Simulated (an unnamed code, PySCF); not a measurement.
Gas-phase reaction in SMILES: CCCS + 2 C (CH4) → 2 CC (C2H6) + CS (CH4S) [methanethiol]
Each molecule is optimised on its own at B3LYP-D3(BJ)/def2-TZVP (unnamed code), one conformer each, not searched for the lowest.
Geometry of the first species:
```
C
H 1 1.0922
H 1 1.0938 2 106.37
C 1 1.5232 2 109.02 3 117.51
H 4 1.0908 1 111.06 2 -179.23
H 4 1.0920 5 107.05 1 120.69
C 1 1.5275 2 110.32 3 -118.99
H 7 1.0912 1 111.08 2 58.58
H 7 1.0925 8 107.75 1 -122.13
H 7 1.0925 8 107.75 9 -115.92
S 4 1.8277 5 109.07 6 112.19
H 11 1.3437 4 96.79 5 62.42
```
Charge 0, spin multiplicity 1.

Property: bond separation energy (enthalpy at 298 K, with B3LYP-D3(BJ) rigid-rotor harmonic-oscillator terms from PySCF), in kcal/mol. Correlated levels leave the core frozen unless marked. No spin-orbit coupling. Non-relativistic. Basis-set limits of correlation are two-point, X^-3; Hartree-Fock from the larger set. [CCSD(T)-MP2]/basis is that difference in the basis named.

From measured enthalpies of formation at 298 K: 6.3 kcal/mol (CCCS -16.2, CRC Handbook; C (CH4) -17.8, ATcT 1.112; CC (C2H6) -20.0, ATcT 1.112; CS (CH4S) -5.5, G2/97 table). It holds spin-orbit effects, and any other conformers, which the calculations lack, and core correlation, which the frozen-core levels lack. This is an older compilation, not checked against later work.

```
level                                                                 program  bond separation energy (kcal/mol)  error against measurement
-------------------------------------------------------------  --------------  ---------------------------------  -------------------------
HF/def2-TZVPD                                                           PySCF                                3.2                       -3.1
HF-D3(BJ)/def2-TZVPD                                            PySCF + dftd3                                5.7                       -0.6
B3LYP-D4/def2-TZVPD                                           unnamed + dftd4                                5.7                       -0.6
PBE0-D4/def2-TZVP                                             unnamed + dftd4                                5.6                       -0.7
r2SCAN0-D4/def2-TZVPD                                         unnamed + dftd4                                6.0                       -0.3
LC-wPBE-D4/def2-TZVPD                                         unnamed + dftd4                                5.8                       -0.5
wB97X/def2-TZVPD                                                      unnamed                                5.1                       -1.2
B2PLYP/def2-TZVPD                                                     unnamed                                5.4                       -0.9
SCS-MP2/cc-pwCVTZ                                                     unnamed                                6.0                       -0.3
CCSD/STO-3G                                                           unnamed                                2.7                       -3.6
CCSD/aug-cc-pV(D+d)Z                                                  unnamed                                6.6                        0.3
CCSD/aug-cc-pV(T+d)Z                                                  unnamed                                5.9                       -0.4
CCSD(T)/6-31G                                                         unnamed                                6.6                        0.3
CCSD(T)/cc-pV(D+d)Z                                                   unnamed                                5.9                       -0.4
RI-MP2/CBS(cc-pV(T+d)Z,cc-pV(Q+d)Z)+[CCSD(T)-MP2]/cc-pV(T+d)Z         unnamed                                6.4                        0.1
```
